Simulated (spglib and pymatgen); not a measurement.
**Mg(ScSe2)2: a form to analyse**

Consider the following.

```
Mg(ScSe2)2
1.0
    0.00000     5.59119     5.59119
    5.59119     0.00000     5.59119
    5.59119     5.59119     0.00000
Mg Sc Se
2 4 8
Direct
  0.75000   0.75000   0.75000
  0.50000   0.50000   0.50000
  0.62500   0.12500   0.12500
  0.12500   0.12500   0.62500
  0.12500   0.62500   0.12500
  0.12500   0.12500   0.12500
  0.35301   0.88233   0.88233
  0.36767   0.36767   0.89699
  0.88233   0.35301   0.88233
  0.36767   0.36767   0.36767
  0.88233   0.88233   0.88233
  0.36767   0.89699   0.36767
  0.88233   0.88233   0.35301
  0.89699   0.36767   0.36767
```

Problem. Determine the space group and list the independent atoms.

Solution. Cubic, point group m-3m, Pearson symbol cF56, spinel structure; the primitive cell holds 14 atoms. Sites, in one of the equivalent choices of origin:

Space group Fd-3m, origin choice 1 (No. 227); a = 11.182 Å, b = 11.182 Å, c = 11.182 Å, α = 90.00°, β = 90.00°, γ = 90.00°

```
atom  site  symmetry       x       y       z
----  ----  --------  ------  ------  ------
Mg      8a      -43m  0.0000  0.0000  0.0000
Sc     16d      .-3m  0.6250  0.6250  0.6250
Se     32e       .3m  0.3823  0.3823  0.3823
```

Coordinates from mp-1001019 of the Materials Project (computed, not measured). Worked out with spglib and pymatgen to 0.01 Å.
